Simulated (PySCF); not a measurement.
B(AsH2)(OH)(OMe) (CH6AsBO2), SMILES COB(O)[AsH2].

Geometry: r2SCAN-D4/def2-SVP. The structure was generated by enumeration, and PubChem lists no compound with its InChIKey, so it may never have been made. The values are those of a single conformer.

Two levels are set side by side: TDA-PBE/def2-SVPD (PySCF) and TDA-M06-2X/def2-SVPD (PySCF). Vertical, same geometry. The lowest singlet is HOMO→LUMO 94 % with PBE and HOMO→LUMO 84 % with the other functional; states are paired by order. Differences are taken from unrounded values.

```json
[
 {"quantity": "lowest singlet excitation (eV)", "TDA-M06-2X": "5.99"},
 {"quantity": "lowest triplet excitation (TDA) (eV)", "TDA-M06-2X": "5.47"},
 {"quantity": "first bright state (f over 0.05) (eV)", "TDA-M06-2X": "6.98"},
 {"quantity": "its oscillator strength", "TDA-M06-2X": "0.12"}
]
```

What does TDA-PBE give, and how far is it from TDA-M06-2X? (An estimate is asked for; the answer gives what the named calculation found.)


```csv
quantity,TDA-PBE,TDA-PBE minus TDA-M06-2X
lowest singlet excitation (eV),5.30,-0.69
lowest triplet excitation (TDA) (eV),4.93,-0.54
first bright state (f over 0.05) (eV),6.17,-0.80
its oscillator strength,0.09,-0.02
```

A lower first singlet is the usual sign of a functional without exact exchange. Differences between two approximate levels are no errors against the true value.

Rough cost on one machine, each run with all the roots and properties that it gave: TDA-M06-2X against TDA-PBE about 9 times.
